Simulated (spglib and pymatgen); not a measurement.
RbLaNb₂O₇: a form to analyse

Space group Imma (No. 74); a = 5.5494 Å, b = 22.5219 Å, c = 5.5849 Å, α = β = γ = 90.00°

```
atom  site  symmetry       x       y       z
----  ----  --------  ------  ------  ------
Rb      4a     2/m..  0.0000  0.0000  0.0000
La      4e       mm2  0.0000  0.7500  0.0145
Nb      8h       m..  0.0000  0.1472  0.4955
O       8g       .2.  0.2500  0.1758  0.2500
O       4e       mm2  0.0000  0.2500  0.5676
O       8h       m..  0.0000  0.0680  0.4503
O       8g       .2.  0.2500  0.6557  0.2500
```

**Question.** List the spots of the zero-order Laue zone for the beam along [112].

**Answer.** one of each Friedel pair, out to 0.65 1/Å (kinematic intensities, thin crystal, no double diffraction; above 0.5 % of the strongest):

| hkl | g (1/Å) | d (Å) | I (%) |
|---|---|---|---|
| 2 -2 0 | 0.371 | 2.694 | 15 |
| 0 4 -2 | 0.400 | 2.502 | 100 |
| 1 3 -2 | 0.422 | 2.367 | 6.4 |
| 1 -5 2 | 0.458 | 2.182 | 2.2 |
| 2 2 -2 | 0.516 | 1.939 | 90 |
| 2 -6 2 | 0.574 | 1.743 | 86 |
| 3 1 -2 | 0.650 | 1.539 | 1.8 |

Coordinates from mp-553965 of the Materials Project (computed, not measured). Analysis: spglib and pymatgen, 0.01 Å.
